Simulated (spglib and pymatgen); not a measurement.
CrRh3 in Pm-3m

Space group Pm-3m (No. 221); a = 3.791 Å, b = 3.791 Å, c = 3.791 Å, α = 90.00°, β = 90.00°, γ = 90.00°

```tsv
atom	site	symmetry	x	y	z
Cr	1a	m-3m	0.0000	0.0000	0.0000
Rh	3c	4/mm.m	0.0000	0.5000	0.5000
```

### Question
How many optical modes are there at Γ, of which symmetry, and which show in IR and Raman spectra?

### Answer
Point group m-3m, 4 atoms in the primitive cell, 12 modes. Γ = 3T1u + T2u. Acoustic: T1u. IR active: 2T1u. Raman active: none. Silent: T2u. (Labels as in phonopy's character tables, standard setting.)

Coordinates from mp-12585 of the Materials Project (computed, not measured). Worked out with spglib and pymatgen to 0.01 Å.
